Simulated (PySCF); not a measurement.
Gas-phase reaction: 2 GaCl3 + GaF3 = 3 GaCl2 + 3 F

Computed with PySCF and rigid-rotor harmonic-oscillator thermochemistry at 1 bar. † marks an energy on the PBE0/def2-TZVP geometry and frequencies; other levels use their own. MP2 and CCSD(T) freeze the core. Open shells (unrestricted): GaCl2 (multiplicity 2), F (multiplicity 2, electronic degeneracy 6); the rest are closed-shell singlets. Spin-orbit splitting is ignored; it lowers the true energy and changes the entropy of F. Ga: all electrons, no relativistic terms. GaCl2: computed as isolated molecules; such fragments, hydroxides, amides, oligomers or adducts are transient or little studied in the gas. MP2 isn't extrapolated to the basis-set limit; its ΔH°(298 K) is 1595.8 kJ in def2-SVP and 1642.6 kJ in def2-TZVPP. CCSD(T) isn't extrapolated to the basis-set limit; its ΔH°(298 K) is 1499.0 kJ in def2-SVP and 1541.0 kJ in def2-TZVPP. The harmonic model lacks anharmonicity and excited electronic states, which grow with temperature; levels with a mode under 35 cm⁻¹ are left out. Soft modes under 120 cm⁻¹ make the harmonic entropy rough for GaCl2.

| level | ΔE electronic, kJ | ΔH°(298 K), kJ | ΔS°(298 K), J/K | ΔG°(1600 K), kJ |
|---|---|---|---|---|
| BLYP/def2-TZVP† | 1480 | 1468 | 445 | 760 |
| CCSD(T)/def2-SVP† | 1511 | 1499 | 445 | 791 |
| CCSD(T)/def2-TZVPP† | 1553 | 1541 | 445 | 833 |
| M06-2X/def2-TZVP† | 1546 | 1534 | 445 | 827 |
| MP2/def2-SVP† | 1608 | 1596 | 445 | 888 |
| PBE/def2-SVP | 1558 | 1546 | 444 | 840 |
| PBE/def2-TZVP† | 1537 | 1525 | 445 | 817 |
| PBE0/def2-SVP† | 1496 | 1484 | 445 | 776 |
| ωB97X-V/def2-TZVP† | 1567 | 1555 | 445 | 848 |
ΔH° is lowest at BLYP/def2-TZVP† and highest at MP2/def2-SVP†. No reference value is set beside these.
